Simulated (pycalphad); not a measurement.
CALPHAD calculation (pycalphad, COST 507 light-alloy database (1999)), 1 atm. The data set is of 1999 and partly superseded. Amounts are mole fractions of atoms.

Task: Give the equilibrium state of Mg-1.752Zn-24.95Cu (wt.%) at 177 °C.

Result: 
```
T = 450.00 K, P = 101325 Pa, N = 1 mol of atoms
G = -18980 J/mol, H = 488 J/mol, S = 43.26 J/(mol K)  (SER reference)
chemical potentials (J/mol): Mg -15557, Zn -44609, Cu -43525
phase             fraction      x(Mg)      x(Zn)      x(Cu)
HCP_A3              0.6559     0.9991   0.000914   1.77e-06
CUMG2               0.3236     0.6667       none     0.3333
LAVES_C15           0.0205     0.3336     0.3519     0.3145
```

Task: Give the equilibrium state of Mg-1.752Zn-24.95Cu (wt.%) at 527 °C.

Result: 
```
T = 800.00 K, P = 101325 Pa, N = 1 mol of atoms
G = -37733 J/mol, H = 18846 J/mol, S = 70.72 J/(mol K)  (SER reference)
chemical potentials (J/mol): Mg -33766, Zn -87043, Cu -64841
phase             fraction      x(Mg)      x(Zn)      x(Cu)
LIQUID              0.9364     0.8697     0.0083     0.1220
HCP_A3              0.0636     0.9991   0.000499   0.000417
```

Database names, with the compositions (at.%) that they take in these runs: CUMG2: Mg 67 Cu 33; LAVES_C15: Zn 32-36 Mg 33 Cu 30-34. HCP_A3 is hcp. An entry "none" or "no" means that the model of the phase leaves that element out.
